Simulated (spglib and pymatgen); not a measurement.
## Tm$_{5}$BiPd$_{2}$: one structure

A powder of Tm₅BiPd₂ is tetragonal.

Simulated powder pattern, Ag Kα, λ = 0.560885 Å (kinematic, ideal powder, no thermal factors, no anomalous dispersion; the 18 strongest lines at most, above 1 %, up to 2θ = 30°):

```json
[
 {"2θ (°)": "9.68", "I/Imax (%)": "11"},
 {"2θ (°)": "11.20", "I/Imax (%)": "35"},
 {"2θ (°)": "11.78", "I/Imax (%)": "100"},
 {"2θ (°)": "11.88", "I/Imax (%)": "14"},
 {"2θ (°)": "12.68", "I/Imax (%)": "33"},
 {"2θ (°)": "13.29", "I/Imax (%)": "72"},
 {"2θ (°)": "15.15", "I/Imax (%)": "14"},
 {"2θ (°)": "18.77", "I/Imax (%)": "11"},
 {"2θ (°)": "18.83", "I/Imax (%)": "13"},
 {"2θ (°)": "19.04", "I/Imax (%)": "11"},
 {"2θ (°)": "19.14", "I/Imax (%)": "9.4"},
 {"2θ (°)": "19.35", "I/Imax (%)": "15"},
 {"2θ (°)": "20.26", "I/Imax (%)": "20"},
 {"2θ (°)": "23.29", "I/Imax (%)": "24"},
 {"2θ (°)": "23.55", "I/Imax (%)": "8.4"},
 {"2θ (°)": "23.84", "I/Imax (%)": "21"},
 {"2θ (°)": "25.36", "I/Imax (%)": "9.1"},
 {"2θ (°)": "27.97", "I/Imax (%)": "9.9"}
]
```

Assign Miller indices and find the cell.

Centring I, a = 7.665 Å, b = 7.665 Å, c = 13.566 Å, α = 90.00°, β = 90.00°, γ = 90.00°. Lines: 9.68° (211), 11.20° (114), 11.78° (213), 11.88° (220), 12.68° (204), 13.29° (310), 15.15° (215), 18.77° (413), 18.83° (420), 19.04° (008), 19.14° (217), 19.35° (404), 20.26° (334), 23.29° (318), 23.55° (514), 23.84° (523), 25.36° (600), 27.97° (2 1 11). The structure behind the pattern has space group I4/mcm (No. 140); the lines alone need not fix it.

The structure is the DFT-relaxed one (GGA, GGA+U or r2SCAN) of Materials Project entry mp-1207987. Analysis: spglib and pymatgen, 0.01 Å.
